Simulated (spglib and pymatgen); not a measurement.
Ba₂CoSi₂O₇: one structure

This cell was written in a non-standard basis with a shifted origin.

```cif
data_Ba4Co2O14Si4
_chemical_formula_sum 'Ba4 Co2 O14 Si4'
_space_group_name_H-M_alt 'P 1'
_space_group_IT_number 1
_cell_length_a 8.31916
_cell_length_b 12.98109
_cell_length_c 11.76507
_cell_angle_alpha 155.002
_cell_angle_beta 45.000
_cell_angle_gamma 129.857
loop_
_space_group_symop_operation_xyz
  'x, y, z'
loop_
_atom_site_label
_atom_site_type_symbol
_atom_site_fract_x
_atom_site_fract_y
_atom_site_fract_z
_atom_site_occupancy
Ba1 Ba 0.11234 0.20192 0.80693 1
Ba2 Ba 0.78074 0.22052 0.32553 1
Ba3 Ba 0.44394 0.22052 0.99393 1
Ba4 Ba 0.11234 0.20192 0.47533 1
Co1 Co 0.61234 0.71122 0.65043 1
Co2 Co 0.61234 0.71122 0.15043 1
O1 O 0.73004 0.53442 0.05173 1
O2 O 0.88624 0.88802 0.13143 1
O3 O 0.33844 0.88802 0.52303 1
O4 O 0.83414 0.96482 0.54313 1
O5 O 0.49464 0.53442 0.66943 1
O6 O 0.88624 0.88802 0.74913 1
O7 O 0.11234 0.45762 0.25773 1
O8 O 0.49464 0.53442 0.89553 1
O9 O 0.73004 0.53442 0.27783 1
O10 O 0.39054 0.96482 0.26493 1
O11 O 0.11234 0.45762 0.53593 1
O12 O 0.33844 0.88802 0.90533 1
O13 O 0.11234 0.85012 0.78933 1
O14 O 0.11234 0.57232 0.01153 1
Si1 Si 0.83974 0.66982 0.24533 1
Si2 Si 0.11234 0.75262 0.82813 1
Si3 Si 0.38494 0.66982 0.97273 1
Si4 Si 0.11234 0.75262 0.55553 1
```

What is the symmetry of this crystal? Give space group, standard cell and sites.

Tetragonal, point group -42m, Pearson symbol tP24; the primitive cell holds 24 atoms. Sites, in one of the equivalent choices of origin:

Space group P-42₁m (No. 113); a = 8.3192 Å, b = 8.3192 Å, c = 5.4856 Å, α = 90.00°, β = 90.00°, γ = 90.00°

```tsv
atom	site	symmetry	x	y	z
Ba	4e	..m	0.1658	0.6658	0.0093
Co	2b	-4..	0.5000	0.5000	0.5000
Si	4e	..m	0.1363	0.3637	0.5414
O	2c	2.mm	0.5000	0.0000	0.3611
O	4e	..m	0.1391	0.3609	0.2464
O	8f	1	0.0781	0.1958	0.6768
```

Structure: Materials Project mp-510015, relaxed with DFT. (spglib and pymatgen; tolerance 0.01 Å.)
